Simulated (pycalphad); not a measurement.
Source of the numbers: pycalphad with the COST 507 light-alloy database (1999); pressure 1 atm. The database dates from 1999; later assessments differ in places, in temperatures and in the compounds included. Amounts are mole fractions of atoms.

Question: Give the equilibrium state of Al-7.842Sn-1.89Zn (wt.%) at 900 K.

Answer: FCC_A1, fraction 0.655, with 0.55 Sn, 1.2 Zn wt.%; LIQUID, fraction 0.345, with 19.5 Sn, 2.9 Zn wt.%.

Question: Give the equilibrium state of Al-7.842Sn-1.89Zn (wt.%) at 420 K.

Answer: FCC_A1, fraction 0.981, with <0.01 Sn, 2.0 Zn wt.%; BCT_A5, fraction 0.019, with 99.85 Sn, 0.07 Zn wt.%.

FCC_A1 is fcc; BCT_A5 is bct (Sn).
